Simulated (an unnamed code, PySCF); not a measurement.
B(CF3)(H)(Me) (C2H4BF3), SMILES CBC(F)(F)F. Atoms are numbered in the order given.

```xyz
10

B      0.6838    -0.3890     0.9551
C     -0.0744    -0.1290    -0.4308
F     -1.1443     0.6904    -0.3488
F     -0.4991    -1.2570    -1.0358
F      0.8173     0.4710    -1.2649
H      1.4667    -1.3062     0.9532
C      0.3800     0.4873     2.1879
H     -0.0443     1.4755     1.9569
H      1.1948     0.5615     2.9216
H     -0.4349    -0.0752     2.6968
```
Charge 0, spin multiplicity 1.

Geometry: r2SCAN-D4/def2-SVP. This is a generated structure with no PubChem entry under its InChIKey; it may be hypothetical.

Vertical ionisation energy (IE) and electron affinity (EA) in eV. Rows of orbital energies are one-electron estimates. Where ΔSCF, EOM or ADC give a negative EA the extra electron is unbound and the value depends on the basis.

```csv
level,IE,EA
"−ε(HOMO), −ε(LUMO), HF/def2-TZVP (PySCF)",13.58,-1.72
"−ε(HOMO), −ε(LUMO), PBE/def2-TZVP (PySCF)",7.95,2.98
"ΔSCF, CAM-B3LYP/def2-SVPD (unnamed code), final states of multiplicity 2 and 2",12.34,0.06
"ΔSCF, PBE/def2-SVPD (unnamed code), final states of multiplicity 2 and 2",11.41,0.10
```

Problem. What vertical singlet–triplet gap does ΔSCF give with CAM-B3LYP/def2-SVPD (unnamed code) and with PBE/def2-SVPD (unnamed code)? (Estimate from the structure and the level; the computed values follow.)

Solution. 5.51 and 4.74 eV (triplet above singlet where positive).
